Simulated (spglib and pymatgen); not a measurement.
# K$_{3}$CrF$_{6}$: one structure

Space group Fm-3m (No. 225); a = b = c = 8.713 Å, α = β = γ = 90.00°

| atom | site | symmetry | x | y | z |
|---|---|---|---|---|---|
| K | 8c | -43m | 0.2500 | 0.2500 | 0.2500 |
| K | 4b | m-3m | 0.5000 | 0.5000 | 0.5000 |
| Cr | 4a | m-3m | 0.0000 | 0.0000 | 0.0000 |
| F | 24e | 4m.m | 0.0000 | 0.0000 | 0.2189 |

### Question
List the strongest reflections for Cu Kα radiation (λ = 1.54184 Å).

### Answer
Simulated powder pattern, Cu Kα, λ = 1.54184 Å (kinematic, ideal powder, no thermal factors, no anomalous dispersion; the 30 strongest lines at most, above 1 %, up to 2θ = 90°):

```json
[
 {"2θ (°)": "17.63", "I/Imax (%)": "15", "hkl": "(111)"},
 {"2θ (°)": "20.39", "I/Imax (%)": "20", "hkl": "(200)"},
 {"2θ (°)": "28.99", "I/Imax (%)": "100", "hkl": "(220)"},
 {"2θ (°)": "35.70", "I/Imax (%)": "17", "hkl": "(222)"},
 {"2θ (°)": "41.45", "I/Imax (%)": "68", "hkl": "(400)"},
 {"2θ (°)": "45.37", "I/Imax (%)": "1.1", "hkl": "(331)"},
 {"2θ (°)": "46.62", "I/Imax (%)": "4.6", "hkl": "(420)"},
 {"2θ (°)": "51.38", "I/Imax (%)": "30", "hkl": "(422)"},
 {"2θ (°)": "54.74", "I/Imax (%)": "5.9", "hkl": "(511)+(333)"},
 {"2θ (°)": "60.07", "I/Imax (%)": "34", "hkl": "(440)"},
 {"2θ (°)": "63.13", "I/Imax (%)": "1.7", "hkl": "(531)"},
 {"2θ (°)": "64.13", "I/Imax (%)": "1.9", "hkl": "(600)+(442)"},
 {"2θ (°)": "68.06", "I/Imax (%)": "18", "hkl": "(620)"},
 {"2θ (°)": "71.88", "I/Imax (%)": "2.1", "hkl": "(622)"},
 {"2θ (°)": "75.62", "I/Imax (%)": "9.5", "hkl": "(444)"},
 {"2θ (°)": "78.38", "I/Imax (%)": "2.4", "hkl": "(551)+(711)"},
 {"2θ (°)": "79.29", "I/Imax (%)": "1.3", "hkl": "(640)"},
 {"2θ (°)": "82.92", "I/Imax (%)": "18", "hkl": "(642)"},
 {"2θ (°)": "85.63", "I/Imax (%)": "1.4", "hkl": "(553)+(731)"}
]
```

Coordinates from mp-1111695 of the Materials Project (computed, not measured). Analysis: spglib and pymatgen, 0.01 Å.
